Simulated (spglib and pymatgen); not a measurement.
```cif
data_Mg8S32Yb16
_chemical_formula_sum 'Yb16 Mg8 S32'
_space_group_name_H-M_alt 'Fd-3m :1'
_space_group_IT_number 227
_space_group_name_Hall 'F 4d 2 3 -1d'
_cell_length_a 11.22532
_cell_length_b 11.22532
_cell_length_c 11.22532
_cell_angle_alpha 90.000
_cell_angle_beta 90.000
_cell_angle_gamma 90.000
loop_
_atom_site_label
_atom_site_type_symbol
_atom_site_symmetry_multiplicity
_atom_site_Wyckoff_symbol
_atom_site_fract_x
_atom_site_fract_y
_atom_site_fract_z
_atom_site_occupancy
Yb1 Yb 16 c 0.12500 0.12500 0.12500 1
Mg1 Mg 8 b 0.50000 0.50000 0.50000 1
S1 S 32 e 0.37273 0.37273 0.37273 1
```

Q: Do the factor-group analysis of the Γ-point phonons.

A: Point group m-3m, 14 atoms in the primitive cell, 42 modes. Γ = A1g + Eg + T1g + 3T2g + 2A2u + 2Eu + 5T1u + 2T2u. Acoustic: T1u. IR active: 4T1u. Raman active: A1g + Eg + 3T2g. Silent: T1g + 2A2u + 2Eu + 2T2u. (Labels as in phonopy's character tables, standard setting.)

Coordinates from mp-8272 of the Materials Project (computed, not measured). Analysis: spglib and pymatgen, 0.01 Å.
